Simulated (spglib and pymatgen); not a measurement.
**InH₄NCl₄: a form to analyse**

An unreduced description of a crystal follows.

```
CELL_PARAMETERS angstrom
      0.00000     0.00000    15.64948
      7.16438     0.00000   -15.64948
     -3.58219     3.58219     7.82474
ATOMIC_POSITIONS crystal
  Cl 0.08457 0.27917 0.30751
  Cl 0.44965 0.30287 0.12475
  Cl 0.52721 0.59641 0.89459
  Cl 0.16213 0.57271 0.07735
  Cl 0.74319 0.07271 0.07735
  Cl 0.86859 0.80287 0.12475
  Cl 0.60827 0.09641 0.89459
  Cl 0.00351 0.77917 0.30751
  H  0.10246 0.57356 0.60633
  H  0.47197 0.30730 0.83479
  H  0.33620 0.80202 0.59577
  H  0.14509 0.80730 0.83479
  H  0.50932 0.30202 0.59577
  H  0.13981 0.56828 0.36731
  H  0.46669 0.06828 0.36731
  H  0.27558 0.07356 0.60633
  In 0.68089 0.68779 0.60105
  In 0.93089 0.18779 0.60105
  N  0.43089 0.18779 0.60105
  N  0.18089 0.68779 0.60105
```

### Question
Determine the space group and list the independent atoms.

### Answer
Tetragonal, point group 4/m, Pearson symbol tI40; the primitive cell holds 20 atoms. Sites, in one of the equivalent choices of origin:

Space group I4₁/a, origin choice 1 (No. 88); a = b = 7.1644 Å, c = 15.6495 Å, α = β = γ = 90.00°

| atom | site | symmetry | x | y | z |
|---|---|---|---|---|---|
| In | 4b | -4.. | 0.0000 | 0.0000 | 0.5000 |
| H | 16f | 1 | 0.1169 | 0.4974 | 0.2116 |
| N | 4a | -4.. | 0.0000 | 0.0000 | 0.0000 |
| Cl | 16f | 1 | 0.2619 | 0.1468 | 0.1655 |

Structure: Materials Project mp-863731, relaxed with DFT. Worked out with spglib and pymatgen to 0.01 Å.
